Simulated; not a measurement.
Space group P6₃/mmc (No. 194); a = 3.8841 Å, b = 3.8841 Å, c = 6.6138 Å, α = 90.00°, β = 90.00°, γ = 120.00°

| atom | site | symmetry | x | y | z |
|---|---|---|---|---|---|
| In | 2a | -3m. | 0.0000 | 0.0000 | 0.0000 |
| P | 2c | -6m2 | 0.3333 | 0.6667 | 0.2500 |

Question: List all atoms of the conventional cell.

Answer: 4 atoms, in fractional coordinates:

| atom | x | y | z |
|---|---|---|---|
| In | 0.0000 | 0.0000 | 0.0000 |
| In | 0.0000 | 0.0000 | 0.5000 |
| P | 0.3333 | 0.6667 | 0.2500 |
| P | 0.6667 | 0.3333 | 0.7500 |

Relaxed structure: PBE, not spin-polarised, no dispersion term. These elements were put into this structure type; it need not be a real phase. Worked out with spglib and pymatgen to 0.01 Å.
